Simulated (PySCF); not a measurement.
Gas-phase reaction: CH2FCF3 + C3H8 ⇌ 4 F + 5 CH2

Computed with PySCF and rigid-rotor harmonic-oscillator thermochemistry at 1 bar. † marks an energy on the PBE0/def2-TZVP geometry and frequencies. CCSD(T) freezes the core. Open shells (unrestricted): F (multiplicity 2), CH2 (multiplicity 3); the rest are closed-shell singlets. Spin-orbit splitting is ignored; it lowers the true energy and changes the entropy of F. CCSD(T) isn't extrapolated to the basis-set limit.

BLYP/def2-TZVP† gives ΔH°(298 K) = 3231 kJ.

### Question
What do CCSD(T)/def2-SVP†, ωB97X-V/def2-TZVP†, PBE0/def2-QZVP† give?

### Answer
CCSD(T)/def2-SVP†: 3126 kJ; ωB97X-V/def2-TZVP†: 3351 kJ; PBE0/def2-QZVP†: 3237 kJ. For scale, ΔH°(298 K) is 3231 kJ at this level, 3311 kJ at ωB97M-V/def2-TZVP†, and runs from 2087 to 4005 kJ over the 20 levels computed.
